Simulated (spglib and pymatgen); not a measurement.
Space group R3c, hexagonal axes (No. 161); a = b = 8.6185 Å, c = 21.2044 Å, α = β = 90.00°, γ = 120.00°

```
atom  site  symmetry       x       y       z
----  ----  --------  ------  ------  ------
Ti      6a        3.  0.0000  0.0000  0.3551
Mn      6a        3.  0.0000  0.0000  0.0012
Cr      6a        3.  0.0000  0.0000  0.1430
P      18b         1  0.0011  0.2919  0.2492
O      18b         1  0.0036  0.1963  0.1901
O      18b         1  0.1638  0.1857  0.4214
O      18b         1  0.1852  0.1646  0.0795
O      18b         1  0.1906  0.0031  0.3100
```

Which lines does a powder of this crystal give with Cu Kα radiation (λ = 1.54184 Å)?

Simulated powder pattern, Cu Kα, λ = 1.54184 Å (kinematic, ideal powder, no thermal factors, no anomalous dispersion; the 30 strongest lines at most, above 1 %, up to 2θ = 90°):

```csv
2θ (°),I/Imax (%),hkl
20.55,7.2,(1 0 -1 4)
20.61,69,(1 1 -2 0)
24.19,100,(1 1 -2 3)
25.30,15,(2 0 -2 2)
29.27,9.4,(0 2 -2 4)
32.00,16,(2 1 -3 1)
32.77,64,(1 1 -2 6)
32.85,6.0,(1 2 -3 2)
36.10,30,(3 0 -3 0)
41.80,7.0,(2 0 -2 8)
43.79,4.9,(1 1 -2 9)
44.54,4.6,(3 0 -3 6)+(0 3 -3 6)
47.04,27,(1 2 -3 8)
49.55,24,(2 2 -4 6)
51.73,4.5,(0 0 0 12)
53.62,4.0,(1 3 -4 7)
56.40,13,(3 1 -4 8)
56.50,20,(4 1 -5 0)
58.12,4.0,(4 1 -5 3)+(1 4 -5 3)
60.70,4.6,(0 4 -4 8)
62.58,4.3,(0 1 -1 14)
62.82,15,(4 1 -5 6)+(1 4 -5 6)
64.82,4.0,(2 3 -5 8)
66.64,5.2,(2 0 -2 14)
70.05,3.9,(1 1 -2 15)
70.58,5.8,(1 2 -3 14)
76.59,8.7,(6 0 -6 0)
85.61,4.7,(2 3 -5 14)
85.83,5.0,(2 5 -7 6)+(5 2 -7 6)
87.63,6.5,(3 4 -7 8)
```

Structure: Materials Project mp-725932, relaxed with DFT. (spglib and pymatgen; tolerance 0.01 Å.)
